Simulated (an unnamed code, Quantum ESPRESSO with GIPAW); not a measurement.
# From a shielding tensor to span, skew and asymmetry: 1H in CaH2F4

A GIPAW calculation (PBEsol, plane-wave PAW, Quantum ESPRESSO with GIPAW in a patched development version; no macroscopic shape term) gives this shielding tensor, in ppm and Cartesian axes, for one H site of CaH2F4 (atom 11; centred between two F; site symmetry 2):

```
     18.398      -21.211        0.000
    -21.384        6.662        0.000
      0.000        0.000       -9.314
```

The cell is the Fddd form of a database entry, atoms relaxed, static and at 0 K.

Shifts follow from reference lines fitted to measured solids with this functional and these files. 1H: δ = (29.71 − σ) / 1.204, zero at TMS, fitted to 11 measured values, from Ca(BH4)2, Ca(OH)2, CsH2PO4, LiBH4, LiH, MgH2, NaH, NaOH and NH4H2PO4, with a scatter of 0.61 ppm r.m.s., with σ taken with the shape term of a sphere (7.5 ppm here). Kinds of site that fitted badly were split off after the misses were seen, so the scatter is that of the points kept.

**Task.** Find the isotropic shielding, the principal values, span and skew, and the reduced anisotropy and asymmetry, and turn them into shifts.

1. The isotropic value is a third of the trace: (18.398 + 6.662 − 9.314) / 3 = 5.25 ppm.

2. Line positions depend to first order on the symmetric part alone, (σ + σᵀ)/2. The antisymmetric part, at most 0.09 ppm here, drops out. Less the isotropic value, the symmetric part is

```
     13.149      -21.298        0.000
    -21.298        1.413        0.000
      0.000        0.000      -14.563
```

3. For this traceless matrix D, let p = tr(D²)/6 = 215.7 and q = det(D)/2 = 3167. With φ = arccos(q / p^(3/2)) / 3 = 0.28°, the eigenvalues are 2√p cos(φ + 120°·m): 29.37, -14.56 and -14.81. So σ11 = -9.56, σ22 = -9.31 and σ33 = 34.62 ppm.

4. Span Ω = σ33 − σ11 = 44.18 ppm. Skew κ = 3(σ_iso − σ22)/Ω = 0.99.

5. In the Haeberlen order, zz is the value farthest from σ_iso (34.62), yy the nearest (-9.31). The reduced anisotropy is σ_zz − σ_iso = 29.37 ppm and η = (σ_yy − σ_xx)/(σ_zz − σ_iso) = 0.01.

6. On the shift scale δ = (29.71 − σ − 7.53) / 1.204: δ_iso = 14.07 ppm, δ11 = 26.37, δ22 = 26.16, δ33 = -10.33 ppm. From the shielding alone, a static powder pattern of a rigid site has its edges at δ11 and δ33 and its peak at δ22; dipolar couplings among these abundant spins would blur it. The line's scatter, 0.61 ppm, is the least error to expect on δ_iso. The slope was fitted to isotropic values, so its use on principal values is an assumption. The sphere's term is a rough estimate taken as isotropic; its anisotropy can move the principal values by a few ppm, most in hexagonal and trigonal cells, where this build's susceptibility is unreliable.

Wall times in the study that this comes from, which may hold more runs than are used here (PBEsol, CaH2F4, 14 atoms), on shared hosts:

| program | run | k-mesh | cutoff | hardware | runs | wall time |
| --- | --- | --- | --- | --- | --- | --- |
| unnamed code | SCF and fields at the nuclei | 4×4×4 | 420 eV | 4 threads of Arm Neoverse V1 | 1 | 1.7 s |

Each time is that of one step. Some steps read the files of earlier runs, which need not all be listed here.

[Banner, clock, file and message-heading lines were taken out of the pw.x and gipaw.x logs.]

[Logs are printed without paths, hosts, clocks, repeated set-up lines and the standing remarks that a program may print on its own settings, such as how far it seeks lower states.]

[Hosts, paths, dates, database ids (printed as entryN), source tags and the programs' standing remarks are cut or masked in the printed files.]

[This study's Quantum ESPRESSO runs used a patched development version (8.0dev).]
